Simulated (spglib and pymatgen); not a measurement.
BaAl₅O₉ in P6₃/mmc

```cif
data_Al10Ba2O18
_chemical_formula_sum 'Ba2 Al10 O18'
_space_group_name_H-M_alt 'P63/mmc'
_space_group_IT_number 194
_space_group_name_Hall '-P 6c 2c'
_cell_length_a 5.70721
_cell_length_b 5.70721
_cell_length_c 13.49570
_cell_angle_alpha 90.000
_cell_angle_beta 90.000
_cell_angle_gamma 120.000
loop_
_atom_site_label
_atom_site_type_symbol
_atom_site_symmetry_multiplicity
_atom_site_Wyckoff_symbol
_atom_site_fract_x
_atom_site_fract_y
_atom_site_fract_z
_atom_site_occupancy
Ba1 Ba 2 c 0.33333 0.66667 0.25000 1
Al1 Al 6 g 0.50000 0.50000 0.50000 1
Al2 Al 4 e 0.00000 0.00000 0.12051 1
O1 O 2 b 0.00000 0.00000 0.25000 1
O2 O 12 k 0.17152 0.34304 0.08021 1
O3 O 4 f 0.66667 0.33333 0.06633 1
```

Q: What layers does a cut along (100) meet, and what is the surface unit cell?

A: Surface mesh 5.707 Å × 13.496 Å, angle 90.0°, area 77.02 Å². The stacking repeats (up to a lateral shift) every 4.943 Å. Layers (atoms within 0.1 Å grouped), per mesh:

```json
[
 {"layer": "1", "height (Å)": "0.00", "atoms": "O4", "gap to next (Å)": "0.82"},
 {"layer": "2", "height (Å)": "0.82", "atoms": "Ba O4", "gap to next (Å)": "0.80"},
 {"layer": "3", "height (Å)": "1.62", "atoms": "Al4", "gap to next (Å)": "0.80"},
 {"layer": "4", "height (Å)": "2.43", "atoms": "O4 Ba", "gap to next (Å)": "0.82"},
 {"layer": "5", "height (Å)": "3.25", "atoms": "O4", "gap to next (Å)": "0.85"},
 {"layer": "6", "height (Å)": "4.09", "atoms": "Al6 O2", "gap to next (Å)": "0.85"}
]
```

Structure: Materials Project mp-1193237, relaxed with DFT. By spglib and pymatgen, symprec 0.01 Å.
